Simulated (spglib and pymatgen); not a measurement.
Space group Imm2 (No. 44); a = 2.7571 Å, b = 8.7121 Å, c = 4.7138 Å, α = 90.00°, β = 90.00°, γ = 90.00°

```tsv
atom	site	symmetry	x	y	z
Mg	2b	mm2	0.5000	0.0000	0.1658
Rh	4d	m..	0.5000	0.2460	0.4945
Rh	2a	mm2	0.0000	0.0000	0.6785
```

Q: Decompose the zone-centre vibrations into irreducible representations and say which are IR or Raman active.

A: Point group mm2, 4 atoms in the primitive cell, 12 modes. Γ = 4A1 + A2 + 3B1 + 4B2. Acoustic: A1 + B1 + B2. IR active: 3A1 + 2B1 + 3B2. Raman active: 3A1 + A2 + 2B1 + 3B2. Silent: none. (Labels as in phonopy's character tables, standard setting.)

The structure is the DFT-relaxed one (GGA, GGA+U or r2SCAN) of Materials Project entry mp-865611. Worked out with spglib and pymatgen to 0.01 Å.
